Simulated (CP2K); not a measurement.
Band structure of Ge₃Pd (P1, 4 atoms in the cell).

```xyz
4
Lattice="4.1420 0.0000 0.0000 0.0000 4.1420 0.0000 0.0000 0.0000 4.1420" Properties=species:S:1:pos:R:3 pbc="T T T"
Ge     0.0053     2.0709     2.0738
Ge     2.0747    -0.0004     2.0794
Ge     2.0889     2.0697     0.0025
Pd    -0.0269     0.0017    -0.0136
```

Level of theory: PBEsol, GPW, TZVP-MOLOPT-SR-GTH basis, GTH-PBE potentials (GTH_POTENTIALS) run with CP2K 2026.2.

Settings: CUTOFF = 500 Ry; REL_CUTOFF = 50 Ry; SMEAR/METHOD = GAUSSIAN; SIGMA = 0.272 eV; KPOINTS/SCHEME = MONKHORST-PACK 5 5 5; XC_FUNCTIONAL = PBE:PBESOL; Ge/BASIS_SET = TZVP-MOLOPT-SR-GTH; Ge/POTENTIAL = GTH-PBE-q4; Pd/BASIS_SET = TZVP-MOLOPT-SR-GTH; Pd/POTENTIAL = GTH-PBE-q18; METHOD = GPW; EPS_DEFAULT = 1e-11; EXTRAPOLATION = USE_GUESS; NGRIDS = 5.

The starting cell comes from a database of computed structures (which also holds hypothetical and non-ambient phases and stackings), without a prior relaxation at this level. Its atoms were displaced at random from the sites of space group no. 221. Spin polarisation is off. Values carry the incompleteness of an atom-centred basis. The potentials were made for another functional than the one used.

Levels in eV from the Fermi level, bands 12 to 17:
```tsv
point	12	13	14	15	16	17
Γ	-2.48	-2.48	-1.34	-1.34	0.97	3.28
X	-2.20	-0.12	-0.12	0.19	0.20	0.55
M	-1.92	-1.89	0.08	0.25	1.17	1.17
R	-2.10	-2.10	-1.37	-1.37	-1.37	-0.24
```

Bands cross the Fermi level along this path, so the cell is metallic at this level.

Higher empty bands are left out: an atom-centred basis made for the valence describes them poorly.
